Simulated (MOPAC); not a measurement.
Job for MOPAC: PM7 on CHN (SMILES C#N).

```
PM7 1SCF PRECISE CHARGE=0 THREADS=1
CHN

C     -0.35210429 1    -0.19088512 1     3.63266881 1
N      0.77223567 1     0.00902318 1     3.73430739 1
H     -1.39688294 1    -0.37783146 1     3.52766710 1
```

It printed:

```
*******************************************************************************
 **                                                                           **
 **                              MOPAC v23.2.5                                **
 **                                                                           **
 *******************************************************************************
 ** MOPAC's Digital Object Identifier: https://doi.org/10.5281/zenodo.6511958 **
 **                                                                           **
 ** Please cite the open-source release paper for use of this MOPAC version:  **
 ** J. E. Moussa and J. J. P. Stewart (2026)                                  **
 ** MOPAC: An open-source semiempirical molecular orbital program             **
 ** J. Open Source Softw., 11(119), 8025, https://doi.org/10.21105/joss.08025 **
 *******************************************************************************

                              PM7 CALCULATION RESULTS

 *******************************************************************************
 *  PM7        - The PM7 Hamiltonian to be used
 *
 *
 *
 *                 CHARGE ON SYSTEM = 0
 *
 *
 *
 *  PRECISE    - TIGHTER CRITERIA TO BE USED
 *  1SCF       - DO 1 SCF AND THEN STOP
 *  THREADS=1  - MULTI-THREADING NOT USED
 *  T=         - A TIME OF 172800.0 SECONDS REQUESTED
 *  DUMP=N     - RESTART FILE WRITTEN EVERY 7200.0 SECONDS REQUESTED
 *******************************************************************************
PM7 1SCF PRECISE CHARGE=0 THREADS=1
 CHN

   ATOM   CHEMICAL          X               Y               Z
  NUMBER   SYMBOL      (ANGSTROMS)     (ANGSTROMS)     (ANGSTROMS)

     1       C         -0.35210429  *  -0.19088512  *   3.63266881  *
     2       N          0.77223567  *   0.00902318  *   3.73430739  *
     3       H         -1.39688294  *  -0.37783146  *   3.52766710  *



          CARTESIAN COORDINATES

    NO.       ATOM           X           Y           Z

     1         C         -0.3521     -0.1909      3.6327
     2         N          0.7722      0.0090      3.7343
     3         H         -1.3969     -0.3778      3.5277

 General Reference for PM7:
 "Optimization of Parameters for Semiempirical Methods VI: More Modifications to the
 NDDO Approximations and Re-optimization of Parameters", J. J. P. Stewart, J. Mol. Mod., 1:32, 19 (2013)
 https://link.springer.com/article/10.1007/s00894-012-1667-x

           Empirical Formula: C H N  =     3 atoms



      MOLECULAR POINT GROUP   :   C*v


      RHF CALCULATION, NO. OF DOUBLY OCCUPIED LEVELS = 5


 -------------------------------------------------------------------------------
 PM7 1SCF PRECISE CHARGE=0 THREADS=1
 CHN



     1SCF WAS SPECIFIED, SO BFGS WAS NOT USED
     SCF FIELD WAS ACHIEVED


                              PM7 CALCULATION
                                                       MOPAC v23.2.5 Linux




          FINAL HEAT OF FORMATION =         30.07145 KCAL/MOL =     125.81895 KJ/MOL


          COSMO AREA              =         61.04 SQUARE ANGSTROMS
          COSMO VOLUME            =         43.35 CUBIC ANGSTROMS

          IONIZATION POTENTIAL    =         13.744595 EV
          HOMO LUMO ENERGIES (EV) =        -13.745  0.979
          NO. OF FILLED LEVELS    =          5
          MOLECULAR WEIGHT        =         27.0256         POINT GROUP:  C*v

          MOLECULAR DIMENSIONS (Angstroms)

            Atom       Atom       Distance
            H     3    N     2     2.21301
            N     2    C     1     0.00547
            H     3    C     1     0.00000


          SCF CALCULATIONS        =          1





   ATOM   CHEMICAL          X               Y               Z
  NUMBER   SYMBOL      (ANGSTROMS)     (ANGSTROMS)     (ANGSTROMS)

     1       C         -0.35210429  *  -0.19088512  *   3.63266881  *
     2       N          0.77223567  *   0.00902318  *   3.73430739  *
     3       H         -1.39688294  *  -0.37783146  *   3.52766710  *

                             CARTESIAN COORDINATES

   1    C       -0.352104290    -0.190885120     3.632668810
   2    N        0.772235670     0.009023180     3.734307390
   3    H       -1.396882940    -0.377831460     3.527667100


           Empirical Formula: C H N  =     3 atoms



      MOLECULAR POINT GROUP   :   C*v


                  EIGENVALUES
 -35.42960 -20.85390 -14.10212 -14.10177 -13.74459   0.97906   0.97923   3.97992
   5.67440


              NET ATOMIC CHARGES AND DIPOLE CONTRIBUTIONS

  ATOM NO.   TYPE          CHARGE      No. of ELECS.   s-Pop       p-Pop
    1          C          -0.003018        4.0030     1.15159     2.85143
    2          N          -0.212289        5.2123     1.82549     3.38680
    3          H           0.215308        0.7847     0.78469
 DIPOLE           X         Y         Z       TOTAL
 POINT-CHG.    -2.227    -0.397    -0.212     2.272
 HYBRID        -0.524    -0.094    -0.050     0.535
 SUM           -2.751    -0.491    -0.263     2.807


          ATOMIC ORBITAL ELECTRON POPULATIONS

     Atom    s        px        py        pz
    1  C   1.15159   0.98501   0.93380   0.93262
    2  N   1.82549   1.24375   1.07350   1.06955
    3  H   0.78469

 **********************
 *                    *
 * JOB ENDED NORMALLY *
 *                    *
 **********************




 == MOPAC DONE ==
```

The run finished.

Cost: around 0.05 core-seconds (rough).
